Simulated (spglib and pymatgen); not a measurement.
**CuH₄(ClO)₂ structure problem**

Space group Pmna (No. 53); a = 8.0612 Å, b = 3.8968 Å, c = 7.4591 Å, α = β = γ = 90.00°

```csv
atom,site,symmetry,x,y,z
Cu,2a,2/m..,0.0000,0.0000,0.0000
H,8i,1,0.3118,0.1275,0.0858
Cl,4h,m..,0.0000,0.3512,0.2465
O,4e,2..,0.2412,0.0000,0.0000
```

### Question
List the strongest reflections for neutron radiation (λ = 1.5401 Å).

### Answer
Simulated powder pattern, neutron, λ = 1.5401 Å (kinematic, ideal powder, no thermal factors, coherent scattering alone; the 30 strongest lines at most, above 1 %, up to 2θ = 90°):

| 2θ (°) | d (Å) | I/Imax (%) | hkl |
|---|---|---|---|
| 16.17 | 5.475 | 100 | (101) |
| 22.03 | 4.031 | 99 | (200) |
| 28.07 | 3.175 | 49 | (111) |
| 32.68 | 2.737 | 44 | (202) |
| 33.21 | 2.694 | 89 | (012) |
| 34.15 | 2.623 | 95 | (211) |
| 43.11 | 2.096 | 57 | (013) |
| 44.93 | 2.015 | 56 | (400) |
| 48.22 | 1.885 | 47 | (021) |
| 48.78 | 1.865 | 74 | (004) |
| 52.51 | 1.741 | 28 | (411) |
| 52.96 | 1.727 | 37 | (022) |
| 57.00 | 1.614 | 97 | (412) |
| 58.50 | 1.576 | 27 | (501) |
| 59.48 | 1.552 | 36 | (214) |
| 63.62 | 1.461 | 32 | (511) |
| 64.02 | 1.453 | 36 | (413)+(322) |
| 64.99 | 1.433 | 72 | (223) |
| 68.02 | 1.377 | 28 | (421) |
| 68.47 | 1.369 | 59 | (404) |
| 71.58 | 1.317 | 26 | (215) |
| 71.92 | 1.311 | 46 | (422) |
| 72.72 | 1.299 | 44 | (030) |
| 75.06 | 1.264 | 27 | (602) |
| 80.81 | 1.188 | 37 | (206) |
| 81.11 | 1.184 | 55 | (016) |
| 82.02 | 1.174 | 42 | (232) |
| 85.81 | 1.131 | 32 | (613) |
| 89.47 | 1.094 | 33 | (621) |
| 89.71 | 1.092 | 41 | (430) |

Structure: Materials Project mp-23875, relaxed with DFT. By spglib and pymatgen, symprec 0.01 Å.
